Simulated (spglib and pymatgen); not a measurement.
Total pair distribution g(r) of the ideal crystal, all pairs weighted alike, broadened by a Gaussian of σ = 0.08 Å:

```tsv
r (Å)	g(r)
2.2	0.00
2.3	0.04
2.4	0.47
2.5	1.89
2.6	3.34
2.7	3.51
2.8	3.13
2.9	3.10
3.0	1.88
3.1	0.33
3.2	0.05
3.3	0.47
3.4	1.20
3.5	0.64
3.6	0.07
3.7	0.00
3.8	0.02
3.9	0.28
4.0	0.76
4.1	0.72
4.2	0.37
4.3	0.54
4.4	1.62
4.5	2.28
4.6	1.59
4.7	1.07
4.8	1.28
4.9	1.90
5.0	1.67
5.1	0.93
5.2	0.98
5.3	1.01
5.4	0.54
5.5	0.34
5.6	0.85
5.7	1.02
5.8	0.95
5.9	1.11
6.0	0.92
```

Pick the candidate that matches the pair distribution.
A. Si3Ru5, Pbam (No. 55), a = 5.2466 Å, b = 9.7820 Å, c = 4.0225 Å, α = β = γ = 90.00°
B. Al2Ru, I4/mmm (No. 139), a = b = 3.1208 Å, c = 8.4436 Å, α = β = γ = 90.00°
C. Te2Ru, Pnnm (No. 58), a = 5.3309 Å, b = 6.4375 Å, c = 4.0414 Å, α = β = γ = 90.00°
D. Al6Ru, Cmcm (No. 63), a = 7.4595 Å, b = 6.5203 Å, c = 8.9130 Å, α = β = γ = 90.00°

D, Al6Ru, Cmcm (No. 63), a = 7.4595 Å, b = 6.5203 Å, c = 8.9130 Å, α = β = γ = 90.00°

Other candidates: Te2Ru, DFT-relaxed, Materials Project mp-267; Si3Ru5, DFT-relaxed, Materials Project mp-1105935; Al2Ru, DFT-relaxed, Materials Project mp-1009834.

Structure: Materials Project mp-16529, relaxed with DFT. Analysis: spglib and pymatgen, 0.01 Å.
